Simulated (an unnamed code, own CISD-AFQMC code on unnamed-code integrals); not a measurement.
H2B2O, SMILES `[H]/B=B/O` (charge 0, multiplicity 1).

Cartesian coordinates (Å):
```xyz
5

B      1.2967     0.0084     0.3012
B     -0.1856    -0.1272     0.0424
O     -1.4614    -0.3115    -0.2379
H      2.4346     0.1493     0.5313
H     -2.0842     0.2810     0.2049
```
Charge 0, spin multiplicity 1.

Frozen-core correlation energies in cc-pVDZ at a geometry from B3LYP-D3(BJ)/def2-TZVP, on an HF energy of -125.30926 Ha (<S^2> = 0.00, restricted and unstable towards unrestricted orbitals). Wave-function levels are from the unnamed code, the walk from an own CISD-AFQMC code on the unnamed code integrals (time step 0.005/Ha, trial state from CCSD amplitudes, largest double 0.11).

```csv
level,correlation energy (mHa)
MP2,-327.7
CCSD,-358.2
CCSD(T),-369.0
CCSDT(Q),-372.0
```

Problem. What correlation energy does phaseless AFQMC give, and where does it lie among these levels?

Solution. -371.5 ± 0.4 mHa (one standard error). AFQMC minus each level: MP2 -43.8 mHa, CCSD -13.3 mHa, CCSD(T) -2.5 mHa, CCSDT(Q) +0.5 mHa.
